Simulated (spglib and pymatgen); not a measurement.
Space group Ibam (No. 72); a = 5.4213 Å, b = 10.8199 Å, c = 5.8654 Å, α = 90.00°, β = 90.00°, γ = 90.00°

```
atom  site  symmetry       x       y       z
----  ----  --------  ------  ------  ------
Na      8g       .2.  0.0000  0.2395  0.2500
Na      4b       222  0.0000  0.5000  0.2500
Ag      4c     ..2/m  0.0000  0.0000  0.0000
O       8j       ..m  0.2747  0.1356  0.0000
```

Question: Do the factor-group analysis of the Γ-point phonons.

Answer: Point group mmm, 12 atoms in the primitive cell, 36 modes. Γ = 3Ag + 5B1g + 3B2g + 4B3g + 3Au + 5B1u + 6B2u + 7B3u. Acoustic: B1u + B2u + B3u. IR active: 4B1u + 5B2u + 6B3u. Raman active: 3Ag + 5B1g + 3B2g + 4B3g. Silent: 3Au. (Labels as in phonopy's character tables, standard setting.)

Coordinates from mp-3527 of the Materials Project (computed, not measured). Analysis: spglib and pymatgen, 0.01 Å.
